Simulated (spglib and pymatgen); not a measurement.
# KBa(AgTe2)2: one structure

```yaml
crystal:
  lattice:
    - [-2.29569, 2.29569, 12.37703]
    - [2.29569, -2.29569, 12.37703]
    - [2.29569, 2.29569, -12.37703]
  atoms:
    - { symbol: K, position: [0.88288, 0.88288, 0.00000] }
    - { symbol: Ba, position: [0.11641, 0.11641, 0.00000] }
    - { symbol: Ag, position: [0.25134, 0.75134, 0.50000] }
    - { symbol: Ag, position: [0.75134, 0.25134, 0.50000] }
    - { symbol: Te, position: [0.50236, 0.00236, 0.50000] }
    - { symbol: Te, position: [0.00236, 0.50236, 0.50000] }
    - { symbol: Te, position: [0.32036, 0.32036, 0.00000] }
    - { symbol: Te, position: [0.67295, 0.67295, 0.00000] }
```

Task: Give the reciprocal lattice vectors (with 2π) and the volume of the Brillouin zone.

Result: rows in 1/Å:
```
0.0000  1.3685  0.2538
1.3685  0.0000  0.2538
1.3685  1.3685  0.0000
```

Zone volume 0.9507 Å⁻³.

Task: Reduce the Γ-centred 13×13×13 Monkhorst–Pack mesh by symmetry and time reversal: how many points are left?

Result: 196 of 2197.

The structure is the DFT-relaxed one (GGA, GGA+U or r2SCAN) of Materials Project entry mp-1223499. Analysis: spglib and pymatgen, 0.01 Å.
